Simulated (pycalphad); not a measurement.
An equivalent pycalphad script:

```python
from pycalphad import Database, equilibrium, calculate, variables as v
import numpy as np
db = Database('COST507.tdb')
comps = ['AL', 'TI', 'VA']
phases = ['AL11TI5', 'AL2TI', 'AL3M_D022', 'ALM_D019', 'ALTI', 'BCC_A2', 'FCC_A1', 'HCP_A3', 'LIQUID']
eq = equilibrium(db, comps, phases, {v.X('TI'): 0.1233, v.T: np.arange(1850, 499, -50), v.P: 101325, v.N: 1}, output=['HM', 'SM'])
```

Computed with pycalphad from the COST 507 light-alloy database (1999), at 1 atm. These are 1990s assessments: newer ones move some temperatures and phases. Phase fractions are per mole of atoms. Kinetics are ignored, which matters at the lower temperatures.

Results at three of the temperatures:

```
T = 1750.00 K, P = 101325 Pa, N = 1 mol of atoms
G = -113587 J/mol, H = 44290 J/mol, S = 90.22 J/(mol K)  (SER reference)
chemical potentials (J/mol): Al -106888, Ti -161222
phase             fraction      x(Al)      x(Ti)
LIQUID              1.0000     0.8767     0.1233
```

```
T = 950.00 K, P = 101325 Pa, N = 1 mol of atoms
G = -52769 J/mol, H = 6349 J/mol, S = 62.23 J/(mol K)  (SER reference)
chemical potentials (J/mol): Al -39040, Ti -150385
phase             fraction      x(Al)      x(Ti)
LIQUID              0.5085     0.9992   0.000834
AL3M_D022           0.4915     0.7500     0.2500
```

```
T = 700.00 K, P = 101325 Pa, N = 1 mol of atoms
G = -39741 J/mol, H = -6934 J/mol, S = 46.87 J/(mol K)  (SER reference)
chemical potentials (J/mol): Al -24880, Ti -145407
phase             fraction      x(Al)      x(Ti)
FCC_A1              0.5098     0.9985     0.0015
AL3M_D022           0.4902     0.7500     0.2500
```

Changes of the phase set, refined by bisection:

```csv
T (K),phases above,phases below
1565.1,liquid,AL3M_D022 + liquid
938.0,AL3M_D022 + liquid,AL3M_D022 + fcc
```

Database names, with the compositions (at.%) that they take in these runs: AL3M_D022: Al 75 Ti 25. FCC_A1 is fcc.
